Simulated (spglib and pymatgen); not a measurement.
Rb₂WBr₆ structure problem

A powder of Rb₂WBr₆ is cubic.

Simulated powder pattern, Cu Kα, λ = 1.54184 Å (kinematic, ideal powder, no thermal factors, no anomalous dispersion; the 18 strongest lines at most, above 1 %, up to 2θ = 90°):

| 2θ (°) | I/Imax (%) |
|---|---|
| 14.51 | 64 |
| 16.77 | 24 |
| 23.80 | 26 |
| 27.98 | 28 |
| 29.25 | 64 |
| 33.90 | 100 |
| 37.05 | 8.1 |
| 38.05 | 12 |
| 41.85 | 12 |
| 44.52 | 18 |
| 48.71 | 70 |
| 51.09 | 16 |
| 57.83 | 25 |
| 60.67 | 24 |
| 62.74 | 10 |
| 71.35 | 11 |
| 78.91 | 9.6 |
| 81.38 | 31 |

What lattice and cell parameters give these lines?

With 1/d² = (h² + k² + l²)/a², the values of sin²θ stand in the ratios 3 : 4 : 8 : 11 : 12 : 16 : 19 : 20 : 24 : 27 : 32 : 35 : 44 : 48 : 51 : 64 : 76 : 80. Centring F, a = b = c = 10.576 Å, α = β = γ = 90.00°. Lines: 14.51° (111), 16.77° (200), 23.80° (220), 27.98° (311), 29.25° (222), 33.90° (400), 37.05° (331), 38.05° (420), 41.85° (422), 44.52° (511)+(333), 48.71° (440), 51.09° (531), 57.83° (622), 60.67° (444), 62.74° (551)+(711), 71.35° (800), 78.91° (662), 81.38° (840). The structure behind the pattern has space group Fm-3m (No. 225); the lines alone need not fix it.

Structure: Materials Project mp-29481, relaxed with DFT. Worked out with spglib and pymatgen to 0.01 Å.
